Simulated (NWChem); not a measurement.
# C2H3ClF2Si; SMILES C=C(Cl)[SiH](F)F

```xyz
9

C     -1.7909    -0.7590    -0.5218
C     -0.5349    -0.6541    -0.0814
Cl     0.4813    -2.0524     0.1380
Si     0.2777     0.9555     0.3685
F     -0.8365     2.1120     0.1972
F      1.4690     1.2855    -0.6650
H     -2.3938     0.1459    -0.6399
H     -2.2442    -1.7226    -0.7730
H      0.8298     0.9907     1.7371
```
Atoms are numbered in this order, from 1.

Computed with NWChem. Geometry: optimised at PBE0/def2-SVP. Level SCAN/def2-SVP: energy and gradient on several grids; changes count from the extra-fine grid, which is no exact limit either.

```tsv
grid	size of the energy change (μHa)	largest change of a gradient component (μHa/bohr)	time, medium = 1 (rough)
xcoarse	50000	4000	about 1
coarse	10000	2000	about 1
medium	6000	2000	about 1
fine	2000	900	2
xfine	< 10	< 30	3
```
